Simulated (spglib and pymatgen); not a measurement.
## Li2CO3 structure problem

Space group P6₃/mcm (No. 193); a = 4.6535 Å, b = 4.6535 Å, c = 5.3829 Å, α = 90.00°, β = 90.00°, γ = 120.00°

| atom | site | symmetry | x | y | z |
|---|---|---|---|---|---|
| Li | 4d | 3.2 | 0.3333 | 0.6667 | 0.0000 |
| C | 2a | -62m | 0.0000 | 0.0000 | 0.2500 |
| O | 6g | m2m | 0.2801 | 0.2801 | 0.7500 |

Q: List the strongest reflections for Cu Kα radiation (λ = 1.54184 Å).

A: Simulated powder pattern, Cu Kα, λ = 1.54184 Å (kinematic, ideal powder, no thermal factors, no anomalous dispersion; the 30 strongest lines at most, above 1 %, up to 2θ = 90°):

```tsv
2θ (°)	d (Å)	I/Imax (%)	hkl
22.06	4.030	71	(1 0 -1 0)
33.29	2.691	64	(0002)
40.29	2.238	54	(1 0 -1 2)
42.32	2.136	100	(1 1 -2 1)
44.99	2.015	2.5	(2 0 -2 0)
51.95	1.760	17	(1 1 -2 2)
63.47	1.466	16	(2 1 -3 1)
65.72	1.421	17	(1 1 -2 3)
69.90	1.346	8.3	(0004)
70.04	1.343	15	(3 0 -3 0)
71.12	1.326	1.0	(2 1 -3 2)
74.31	1.276	1.4	(1 0 -1 4)
79.79	1.202	5.4	(3 0 -3 2)
83.19	1.161	5.6	(2 1 -3 3)
85.37	1.137	2.5	(2 2 -4 1)
87.22	1.118	2.0	(3 1 -4 0)
```

Structure: Materials Project mp-556777, relaxed with DFT. Worked out with spglib and pymatgen to 0.01 Å.
